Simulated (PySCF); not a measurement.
Gas-phase reaction: GaH₃.NH₃ → GaH + H₂ + NH₃

Energies from PySCF, thermal terms from the rigid-rotor harmonic-oscillator model, ideal gas at 1 bar. † marks an energy on the PBE0/def2-TZVP geometry and frequencies; other levels use their own. CCSD(T) freezes the core. 6-31G* has spherical d functions here. All species are closed-shell singlets. B3LYP is the form with VWN-RPA correlation. Ga: all electrons, no relativistic terms. Adducts (GaH₃.NH₃) have no counterpoise correction, and HF, PBE, BLYP, B3LYP and PBE0 lack dispersion. GaH₃.NH₃, GaH: computed as isolated molecules; such fragments, hydroxides, amides, oligomers or adducts are transient or little studied in the gas. CCSD(T) isn't extrapolated to the basis-set limit; its ΔH°(298 K) is 189.5 kJ in def2-SVP and 177.4 kJ in def2-TZVPP. The harmonic model lacks anharmonicity and excited electronic states, which grow with temperature; levels with a mode under 35 cm⁻¹ are left out. Soft modes under 120 cm⁻¹ make the harmonic entropy rough for GaH₃.NH₃.

ΔH° and ΔS° at 298 K: B3LYP/6-31G* 151 kJ, 239 J/K; BLYP/def2-TZVP† 114 kJ, 239 J/K; CCSD(T)/def2-SVP† 189 kJ, 239 J/K; CCSD(T)/def2-TZVPP† 177 kJ, 239 J/K; HF/6-31G* 164 kJ, 238 J/K; M06-2X/def2-TZVP† 162 kJ, 239 J/K.

### Question
With the heat capacities included, give log10 K (1 bar) at 500, 600, 800, 1600, 2000 K from B3LYP/6-31G*, BLYP/def2-TZVP†, CCSD(T)/def2-SVP†, CCSD(T)/def2-TZVPP†, HF/6-31G*, M06-2X/def2-TZVP†.

### Answer
```
T (K)  B3LYP/6-31G*  BLYP/def2-TZVP†  CCSD(T)/def2-SVP†  CCSD(T)/def2-TZVPP†  HF/6-31G*  M06-2X/def2-TZVP†
-----  ------------  ---------------  -----------------  -------------------  ---------  -----------------
500            -3.2              0.6               -7.3                 -6.0       -4.6               -4.4
600            -0.6              2.6               -4.0                 -2.9       -1.8               -1.6
800             2.7              5.1                0.2                  0.9        1.8                2.0
1600            7.3              8.5                6.1                  6.5        6.9                7.0
2000            8.1              9.1                7.2                  7.5        7.8                7.9
```
